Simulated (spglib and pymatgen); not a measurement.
Simulated powder pattern, Fe Kα, λ = 1.93735 Å (kinematic, ideal powder, no thermal factors, no anomalous dispersion; the 14 strongest lines at most, above 1 %, up to 2θ = 90°):

| 2θ (°) | I/Imax (%) |
|---|---|
| 30.54 | 31 |
| 37.32 | 16 |
| 40.20 | 26 |
| 42.87 | 100 |
| 43.68 | 62 |
| 44.50 | 52 |
| 49.68 | 15 |
| 54.50 | 90 |
| 59.54 | 21 |
| 60.20 | 16 |
| 63.60 | 21 |
| 71.13 | 24 |
| 72.32 | 18 |
| 79.57 | 19 |

Which structure gives this pattern?
A. Sm2Al3Ge4, Cmce (No. 64), a = 5.9650 Å, b = 14.8663 Å, c = 7.9861 Å, α = β = γ = 90.00°
B. Sm4MgIr, F-43m (No. 216), a = b = c = 13.9746 Å, α = β = γ = 90.00°
C. Sm2Ge5Ir3, Ibam (No. 72), a = 10.2040 Å, b = 11.8287 Å, c = 6.0551 Å, α = β = γ = 90.00°
D. Sm2AlGe6, C2/m (No. 12), a = 8.3691 Å, b = 8.6901 Å, c = 10.6194 Å, α = γ = 90.00°, β = 101.86°

C, Sm2Ge5Ir3, Ibam (No. 72), a = 10.2040 Å, b = 11.8287 Å, c = 6.0551 Å, α = β = γ = 90.00°

Other candidates: Sm2Al3Ge4, DFT-relaxed, Materials Project mp-1190248; Sm2AlGe6, DFT-relaxed, Materials Project mp-1005753; Sm4MgIr, DFT-relaxed, Materials Project mp-1208958.

Structure: Materials Project mp-983234, relaxed with DFT. By spglib and pymatgen, symprec 0.01 Å.
